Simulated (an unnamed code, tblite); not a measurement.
Dissociation curve of SMILES C[SeH]. The C1–Se5 bond (C1 also carries H, H, H; Se5 carries H) is stretched with both fragments frozen at the PBE0/def2-TZVP optimised geometry.

Methods: GFN2-xTB, 300 K electronic temperature (tblite); MRCISD+Q = FIC MRCISD+Q on CASSCF(2,2)/cc-pVDZ, cores with 3d frozen (unnamed code).

Energies relative to the lowest point of each curve near equilibrium, in kJ/mol; the last columns give the difference from MRCISD+Q:

```tsv
R / Å	GFN2-xTB	MRCISD+Q	GFN2-xTB − MRCISD+Q
1.56	244.3	283.5	-39.2
1.66	110.1	135.7	-25.6
1.73	55.8	72.4	-16.6
1.81	19.9	28.5	-8.5
1.88	4.7	8.3	-3.6
1.95	0.0	0.4	-0.4
1.98	0.5	0.0	0.5
2.06	7.4	5.3	2.2
2.17	26.5	23.3	3.2
2.24	42.4	38.8	3.6
2.45	98.3	92.8	5.5
2.61	143.2	134.0	9.2
2.88	212.2	192.7	19.5
3.21	275.6	240.7	34.9
3.52	311.9	265.4	46.4
3.92	333.6	279.8	53.8
4.33	341.0	285.3	55.7
4.76	342.8	287.3	55.4
5.33	343.5	288.3	55.2
5.85	343.8	288.5	55.3
6.86	344.1	288.7	55.4
```

GFN2-xTB is furthest from MRCISD+Q at 4.33 (55.7 kJ/mol, above); its mean absolute difference over the points is 26.2 kJ/mol.
